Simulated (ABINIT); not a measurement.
# Input and output of a self-consistent single point for Sn (Fd-3m, 2 atoms in the cell) (ABINIT)

Method of the run: PBE, norm-conserving pseudopotentials (PseudoDojo nc-sr-05 PBE standard) (plane waves; ABINIT).

Input:

```
# Sn, PseudoDojo nc-sr-05 PBE standard
pp_dirpath "./"
pseudos "Sn.upf"
acell 8.6708494028 8.6708494028 8.6708494028
rprim
        -0.0000000000    0.7071067812    0.7071067812
         0.7071067812   -0.0000000000    0.7071067812
         0.7071067812    0.7071067812   -0.0000000000
natom 2
ntypat 1
znucl 50
typat 1 1
xred
         0.0000000000    0.0000000000    0.0000000000
         0.2500000000    0.2500000000    0.2500000000
ecut 36
occopt 3
tsmear 0.00183747
nband 19
kptopt 1
ngkpt 9 9 9
nshiftk 1
shiftk 0 0 0
nstep 100
tolvrs 1.0e-11
prtwf 0
prtden 0
```

Output, abridged:

```
 Symmetries : space group Fd -3 m (#227); Bravais cF (face-center cubic)

 -outvars: echo values of preprocessed input variables --------
            acell      8.6708494028E+00  8.6708494028E+00  8.6708494028E+00 Bohr
             ecut      3.60000000E+01 Hartree
              ixc     -101130
         kptrlatt        9    0    0      0    9    0      0    0    9
          kptrlen      7.80376446E+01
            natom           2
            nband          19
            ngfft          48      48      48
             nkpt          35
            nstep         100
             nsym          48
           ntypat           1
           occopt           3
            rprim     -0.0000000000E+00  7.0710678120E-01  7.0710678120E-01
                       7.0710678120E-01 -0.0000000000E+00  7.0710678120E-01
                       7.0710678120E-01  7.0710678120E-01 -0.0000000000E+00
          spgroup         227
           tolvrs      1.00000000E-11
           tsmear      1.83747000E-03 Hartree
            typat      1  1
             xred      0.0000000000E+00  0.0000000000E+00  0.0000000000E+00
                       2.5000000000E-01  2.5000000000E-01  2.5000000000E-01
            znucl       50.00000

== DATASET  1 ==================================================================

 Real(R)+Recip(G) space primitive vectors, cartesian coordinates (Bohr,Bohr^-1):
 R(1)=  0.0000000  6.1312164  6.1312164  G(1)= -0.0815499  0.0815499  0.0815499
 R(2)=  6.1312164  0.0000000  6.1312164  G(2)=  0.0815499 -0.0815499  0.0815499
 R(3)=  6.1312164  6.1312164  0.0000000  G(3)=  0.0815499  0.0815499 -0.0815499
 Unit cell volume ucvol=  4.6096710E+02 bohr^3
 Angles (23,13,12)=  6.00000000E+01  6.00000000E+01  6.00000000E+01 degrees

 getcut: wavevector=  0.0000  0.0000  0.0000  ngfft=  48  48  48
         ecut(hartree)=     36.000   => boxcut(ratio)=   2.04957

12 -101130 3 -1 1640                          pspcod,pspxc,lmax,lloc,mmax
     nproj     2     2     2     2

   3.09063142E+03                                ecore*ucvol(ha*bohr**3)

_setup2: Arith. and geom. avg. npw (full set) are    4756.682    4756.671

--- !BeginCycle
solver: {iscf: 7, nstep: 100, nline: 4, wfoptalg: 0, }
tolerances: {tolvrs: 1.00E-11, }
...

     iter   Etot(hartree)      deltaE(h)  residm     vres2
 ETOT  1  -156.85646992394    -1.569E+02 7.263E-01 5.415E+00
 ETOT  2  -157.67187539401    -8.154E-01 9.321E-03 5.042E+00
 ETOT  3  -157.67231228348    -4.369E-04 1.879E-03 1.141E+00
 ETOT  4  -157.67237472141    -6.244E-05 4.564E-04 5.564E-02
 ETOT  5  -157.67237810389    -3.382E-06 2.128E-04 1.493E-02
 ETOT  6  -157.67237846971    -3.658E-07 6.691E-05 1.599E-04
 ETOT  7  -157.67237847838    -8.674E-09 1.111E-04 1.313E-06
 ETOT  8  -157.67237847847    -9.234E-11 1.194E-04 1.947E-08
 ETOT  9  -157.67237847848    -8.811E-13 8.170E-05 2.606E-10
 ETOT 10  -157.67237847847     8.299E-12 2.139E-04 6.615E-12

 At SCF step   10       vres2   =  6.62E-12 < tolvrs=  1.00E-11 =>converged.

 Cartesian components of stress tensor (hartree/bohr^3)
  sigma(1 1)= -1.10371691E-04  sigma(3 2)=  0.00000000E+00
  sigma(2 2)= -1.10371691E-04  sigma(3 1)=  0.00000000E+00
  sigma(3 3)= -1.10371691E-04  sigma(2 1)=  0.00000000E+00

 ----iterations are completed or convergence reached----

 reduced coordinates (array xred) for    2 atoms
       0.000000000000      0.000000000000      0.000000000000
       0.250000000000      0.250000000000      0.250000000000
 cartesian forces (eV/Angstrom) at end:
    1      0.00000000000000    -0.00000000000000    -0.00000000000000
    2     -0.00000000000000     0.00000000000000     0.00000000000000
 frms,max,avg= 2.8416342E-27 3.3874528E-27   0.000E+00  0.000E+00  0.000E+00 e/A
 length scales=  8.670849402800  8.670849402800  8.670849402800 bohr
              =  4.588415883078  4.588415883078  4.588415883078 angstroms
 Fermi (or HOMO) energy (hartree) =   0.05689   Average Vxc (hartree)=  -0.33297
 Eigenvalues (hartree) for nkpt=  35  k points:
 kpt#   1, nband= 19, wtk=  0.00137, kpt=  0.0000  0.0000  0.0000 (reduced coord)
  -0.74118   -0.74118   -0.74118   -0.73904   -0.73904   -0.72768   -0.72768   -0.72768
  -0.72741   -0.72741   -0.33232    0.03386    0.06066    0.06066    0.06066    0.13694
   0.13694    0.13694    0.24200
      occupation numbers for kpt#   1
   2.00000    2.00000    2.00000    2.00000    2.00000    2.00000    2.00000    2.00000
   2.00000    2.00000    2.00000    1.99999    0.22826    0.22826    0.22826    0.00000
   0.00000    0.00000    0.00000
 prteigrs : prtvol=0 or 1, do not print more k-points.

--- !EnergyTerms
comment             : Components of total free energy in Hartree
kinetic             :  9.38298776120239E+01
hartree             :  4.36755786699658E+01
xc                  : -4.41622493020625E+01
Ewald energy        : -8.61013823190329E+01
psp_core            :  6.70466809414268E+00
local_psp           : -9.33354395449016E+01
non_local_psp       : -7.82833652503445E+01
internal            : -1.57672312040209E+02
'-kT*entropy'       : -6.64382583858955E-05
total_energy        : -1.57672378478467E+02
total_energy_eV     : -4.29048361489678E+03
band_energy         : -1.55953746755368E+01
...

-Cartesian components of stress tensor (GPa)         [Pressure=  3.2472E+00 GPa]
- sigma(1 1)= -3.24724672E+00  sigma(3 2)=  0.00000000E+00
- sigma(2 2)= -3.24724672E+00  sigma(3 1)=  0.00000000E+00
- sigma(3 3)= -3.24724672E+00  sigma(2 1)=  0.00000000E+00

 Calculation completed.
```

The run converged in 10 iterations.

The starting cell has typed, rounded lattice constants, without a prior relaxation at this level. With a pressure of about 3 GPa the cell is away from its equilibrium volume at this level.

Cost on one core of a shared machine: roughly 2 min.
